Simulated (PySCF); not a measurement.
Gas-phase reaction: 4 ZnCH3 + C2H4 → 4 ZnH2 + 2 C3H4 (allene)

Energies from PySCF, thermal terms from the rigid-rotor harmonic-oscillator model, ideal gas at 1 bar. † marks an energy on the PBE0/def2-TZVP geometry and frequencies; other levels use their own. MP2 and CCSD(T) freeze the core. 6-31G* has spherical d functions here. Open shells (unrestricted): ZnCH3 (multiplicity 2); the rest are closed-shell singlets. B3LYP is the form with VWN-RPA correlation. Zn: all electrons, no relativistic terms. ZnCH3, ZnH2: computed as isolated molecules; such fragments, hydroxides, amides, oligomers or adducts are transient or little studied in the gas. MP2 isn't extrapolated to the basis-set limit. CCSD(T) isn't extrapolated to the basis-set limit.

| level | ΔH°(298 K), kJ |
|---|---|
| B3LYP/6-31G* | 170 |
| CCSD(T)/def2-TZVPP† | … |
| MP2/def2-TZVPP† | 101 |
| PBE/def2-SVP | 87 |
| PBE/def2-TZVP† | 86 |
| PBE0/def2-TZVP | … |
| ωB97X-V/def2-TZVP† | … |

Question: Complete the blanks.

Answer: 
- CCSD(T)/def2-TZVPP†, ΔH°(298 K), kJ: 88
- PBE0/def2-TZVP, ΔH°(298 K), kJ: 118
- ωB97X-V/def2-TZVP†, ΔH°(298 K), kJ: 48
